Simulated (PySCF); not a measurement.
Gas-phase reaction: 2 GaH2Cl = GaHCl2 + GaH3

Energies from PySCF, thermal terms from the rigid-rotor harmonic-oscillator model, ideal gas at 1 bar. † marks an energy on the PBE0/def2-TZVP geometry and frequencies; other levels use their own. CCSD(T) freezes the core. 6-31G* has spherical d functions here. All species are closed-shell singlets. B3LYP is the form with VWN-RPA correlation. Ga: all electrons, no relativistic terms. GaH2Cl, GaHCl2, GaH3: computed as isolated molecules; such fragments, hydroxides, amides, oligomers or adducts are transient or little studied in the gas. CCSD(T) isn't extrapolated to the basis-set limit; its ΔH°(298 K) is 8.4 kJ in def2-SVP and 10.8 kJ in def2-TZVPP. The harmonic model lacks anharmonicity and excited electronic states, which grow with temperature; levels with a mode under 35 cm⁻¹ are left out.

```tsv
level	ΔE electronic, kJ	ΔH°(298 K), kJ	ΔS°(298 K), J/K	ΔG°(800 K), kJ
B3LYP/def2-TZVP†	15	14	-10	22
CCSD(T)/def2-SVP†	9	8	-10	16
CCSD(T)/def2-TZVPP†	12	11	-10	19
HF/6-31G*	16	15	-11	23
PBE/def2-SVP	14	13	-10	21
PBE/def2-TZVP†	15	14	-10	22
r2SCAN/def2-TZVP†	13	13	-10	21
```
ΔH° is lowest at CCSD(T)/def2-SVP† and highest at HF/6-31G*. No reference value is set beside these.
